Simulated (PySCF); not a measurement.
Gas-phase reaction: C4H10 (n-butane) → 2 C2H2 (acetylene) + 6 H

Energies from PySCF (xtb for GFN2), thermal terms from the rigid-rotor harmonic-oscillator model, ideal gas at 1 bar. The comparison is the NASA 1993 polynomial table, which mixes measured and estimated data. S°(298 K) at PBE0/def2-TZVP differs from the NASA 1993 table for C4H10 (n-butane) (-9 J/mol/K); whether the harmonic model or the table's entry is off was not settled. † marks an energy on the PBE0/def2-TZVP geometry and frequencies; other levels use their own. MP2 freezes the core. Open shells (unrestricted): H (multiplicity 2); the rest are closed-shell singlets. GFN2 has no spin-polarisation term. B3LYP is the form with VWN-RPA correlation. MP2 isn't extrapolated to the basis-set limit; its ΔH°(298 K) is 1793.3 kJ in def2-SVP and 1821.2 kJ in def2-TZVPP. The harmonic model lacks anharmonicity and excited electronic states, which grow with temperature; levels with a mode under 35 cm⁻¹ are left out. Internal rotation in C4H10 (n-butane) is treated as a harmonic vibration of one conformer, which makes the entropy rough.

log10 K (1 bar standard state):

| T (K) | table | B3LYP/def2-TZVP† | GFN2-xTB | HF/def2-TZVP† | MP2/def2-TZVPP† |
|---|---|---|---|---|---|
| 500 | -156.1 | -154.4 | -185.1 | -120.3 | -148.4 |
| 800 | -80.9 | -79.6 | -98.7 | -58.3 | -75.9 |
| 1000 | -55.6 | -54.5 | -69.7 | -37.4 | -51.5 |
| 1600 | -17.5 | -16.6 | -26.1 | -6.0 | -14.8 |
| 2500 | 5.4 | 6.1 | 0.1 | 12.9 | 7.2 |
Ten kJ in ΔG° is worth 1.04 decades in K at 500 K and 0.21 at 2500 K.
